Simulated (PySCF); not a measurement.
Gas-phase reaction: 2 H₂S + 3 O₂ = 2 SO₂ + 2 H₂O

Energies from PySCF, thermal terms from the rigid-rotor harmonic-oscillator model, ideal gas at 1 bar. Table values come from the NASA 1993 polynomials. † marks an energy on the PBE0/def2-TZVP geometry and frequencies; other levels use their own. MP2 freezes the core. Open shells (unrestricted): O₂ (multiplicity 3); the rest are closed-shell singlets. B3LYP is the form with VWN-RPA correlation. MP2 isn't extrapolated to the basis-set limit; its ΔH°(298 K) is -733.3 kJ in def2-SVP and -1070.2 kJ in def2-TZVPP. The harmonic model lacks anharmonicity and excited electronic states, which grow with temperature; levels with a mode under 35 cm⁻¹ are left out.

ΔH° and ΔS° at 298 K: table -1036 kJ, -153 J/K; B3LYP/def2-TZVP† -886 kJ, -153 J/K; MP2/def2-SVP† -733 kJ, -153 J/K; PBE0/def2-TZVP -877 kJ, -153 J/K; r2SCAN/def2-TZVP† -889 kJ, -153 J/K; LDA/def2-TZVP† -1038 kJ, -153 J/K.

**Question.** With the heat capacities included, give log10 K at 600, 800, 1200, 1400, 1600 K for each.

**Answer.** 
| T (K) | table | B3LYP/def2-TZVP† | MP2/def2-SVP† | PBE0/def2-TZVP | r2SCAN/def2-TZVP† | LDA/def2-TZVP† |
|---|---|---|---|---|---|---|
| 600 | 82.2 | 69.1 | 55.8 | 68.3 | 69.3 | 82.3 |
| 800 | 59.6 | 49.7 | 39.8 | 49.2 | 49.9 | 59.7 |
| 1200 | 36.9 | 30.4 | 23.8 | 30.0 | 30.5 | 37.0 |
| 1400 | 30.5 | 24.9 | 19.2 | 24.6 | 25.0 | 30.6 |
| 1600 | 25.6 | 20.7 | 15.7 | 20.4 | 20.8 | 25.7 |
Ten kJ in ΔG° is worth 0.87 decades in K at 600 K and 0.33 at 1600 K. Holding ΔH° and ΔS° at their 298 K values would give 25.8 (table), 20.9 (B3LYP/def2-TZVP†), 16.0 (MP2/def2-SVP†) at 1600 K.
